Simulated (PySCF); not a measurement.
Gas-phase reaction: 4 Si₂H₅ + C₄H₈ (trans-2-butene) = 2 (CH₃)₂SiH₂ + 6 SiH₂

Method: PySCF energies plus ideal-gas RRHO corrections (1 bar). † marks an energy on the PBE0/def2-TZVP geometry and frequencies; other levels use their own. MP2 and CCSD(T) freeze the core. Open shells (unrestricted): Si₂H₅ (multiplicity 2); the rest are closed-shell singlets. Si₂H₅: computed as isolated molecules; such fragments, hydroxides, amides, oligomers or adducts are transient or little studied in the gas. MP2 isn't extrapolated to the basis-set limit. CCSD(T) isn't extrapolated to the basis-set limit.

```json
[
 {"level": "CCSD(T)/def2-SVP†", "ΔH°(298 K), kJ": "531"},
 {"level": "HF/def2-TZVP†", "ΔH°(298 K), kJ": "610"},
 {"level": "MP2/def2-SVP†", "ΔH°(298 K), kJ": "605"},
 {"level": "PBE/def2-SVP", "ΔH°(298 K), kJ": "…"},
 {"level": "PBE/def2-TZVP†", "ΔH°(298 K), kJ": "…"},
 {"level": "PBE0/def2-SVP†", "ΔH°(298 K), kJ": "666"},
 {"level": "PBE0/def2-TZVP", "ΔH°(298 K), kJ": "…"},
 {"level": "LDA/def2-TZVP†", "ΔH°(298 K), kJ": "700"},
 {"level": "ωB97M-V/def2-TZVP†", "ΔH°(298 K), kJ": "…"}
]
```

Question: Some entries are withheld; supply them.

Answer: 
- PBE/def2-SVP, ΔH°(298 K), kJ: 656
- PBE/def2-TZVP†, ΔH°(298 K), kJ: 633
- PBE0/def2-TZVP, ΔH°(298 K), kJ: 653
- ωB97M-V/def2-TZVP†, ΔH°(298 K), kJ: 480
